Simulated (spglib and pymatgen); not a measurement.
```yaml
crystal:
  lattice:
    - [5.46888, 0.00000, 0.00000]
    - [0.00000, 10.66486, 0.00000]
    - [0.00000, 0.00000, 4.21356]
  atoms:
    - { symbol: Mg, position: [0.50000, 0.00000, 0.00000] }
    - { symbol: Mg, position: [0.00000, 0.50000, 0.00000] }
    - { symbol: Mg, position: [0.66711, 0.63670, 0.50000] }
    - { symbol: Mg, position: [0.33289, 0.36330, 0.50000] }
    - { symbol: Mg, position: [0.16711, 0.86330, 0.50000] }
    - { symbol: Mg, position: [0.83289, 0.13670, 0.50000] }
    - { symbol: Pd, position: [0.67991, 0.88774, 0.50000] }
    - { symbol: Pd, position: [0.32009, 0.11226, 0.50000] }
    - { symbol: Pd, position: [0.17991, 0.61226, 0.50000] }
    - { symbol: Pd, position: [0.82009, 0.38774, 0.50000] }
    - { symbol: Pd, position: [0.90015, 0.74398, 0.00000] }
    - { symbol: Pd, position: [0.09985, 0.25602, 0.00000] }
    - { symbol: Pd, position: [0.40015, 0.75602, 0.00000] }
    - { symbol: Pd, position: [0.59985, 0.24398, 0.00000] }
    - { symbol: Pd, position: [0.50000, 0.50000, 0.00000] }
    - { symbol: Pd, position: [0.00000, 0.00000, 0.00000] }
```

Task: Compute the reciprocal basis b1, b2, b3 (a_i·b_j = 2π δ_ij).

Result: rows in 1/Å:
```
1.1489  0.0000  0.0000
0.0000  0.5891  0.0000
0.0000  0.0000  1.4912
```

Zone volume 1.009 Å⁻³.

Task: How many irreducible k-points remain of a Γ-centred 4×2×5 mesh, with time reversal?

Result: 18 of 40.

Coordinates from mp-1210703 of the Materials Project (computed, not measured). Analysis: spglib and pymatgen, 0.01 Å.
